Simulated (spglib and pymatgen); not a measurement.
## Sr2ZnReO6 structure problem

This cell was written in a non-standard basis with a shifted origin.

```cif
data_O12Re2Sr4Zn2
_chemical_formula_sum 'O12 Re2 Sr4 Zn2'
_space_group_name_H-M_alt 'P 1'
_space_group_IT_number 1
_cell_length_a 13.88435
_cell_length_b 14.99526
_cell_length_c 5.67200
_cell_angle_alpha 139.136
_cell_angle_beta 35.237
_cell_angle_gamma 157.807
loop_
_space_group_symop_operation_xyz
  'x, y, z'
loop_
_atom_site_label
_atom_site_type_symbol
_atom_site_fract_x
_atom_site_fract_y
_atom_site_fract_z
_atom_site_occupancy
O1 O 0.72368 0.72709 0.51209 1
O2 O 0.23962 0.24667 0.56853 1
O3 O 0.73002 0.67879 0.92439 1
O4 O 0.67174 0.17879 0.06853 1
O5 O 0.29790 0.74667 0.42439 1
O6 O 0.72284 0.96078 0.32021 1
O7 O 0.24290 0.46078 0.67271 1
O8 O 0.24680 0.96468 0.17271 1
O9 O 0.77468 0.22709 0.48083 1
O10 O 0.72674 0.46468 0.82021 1
O11 O 0.19496 0.69837 0.01209 1
O12 O 0.24596 0.19837 0.98083 1
Re1 Re 0.48482 0.96273 0.74646 1
Re2 Re 0.48482 0.46273 0.24646 1
Sr1 Sr 0.75306 0.98016 0.74834 1
Sr2 Sr 0.21658 0.94530 0.74458 1
Sr3 Sr 0.25144 0.48016 0.24458 1
Sr4 Sr 0.71820 0.44530 0.24834 1
Zn1 Zn 0.98482 0.46273 0.24646 1
Zn2 Zn 0.98482 0.96273 0.74646 1
```

Problem. Determine the space group and list the independent atoms.

Solution. Monoclinic, point group 2/m, Pearson symbol mP20; the primitive cell holds 20 atoms. Sites, in one of the equivalent choices of origin:

Space group P2₁/c (No. 14); a = 5.6720 Å, b = 5.6642 Å, c = 9.8133 Å, α = γ = 90.00°, β = 125.28°

```
atom  site  symmetry       x       y       z
----  ----  --------  ------  ------  ------
Sr      4e         1  0.2473  0.0174  0.2508
Zn      2c        -1  0.0000  0.0000  0.5000
Re      2b        -1  0.5000  0.5000  0.5000
O       4e         1  0.7401  0.2644  0.0255
O       4e         1  0.2071  0.2839  0.4709
O       4e         1  0.3137  0.4980  0.2600
```

Coordinates from mp-559614 of the Materials Project (computed, not measured). Worked out with spglib and pymatgen to 0.01 Å.
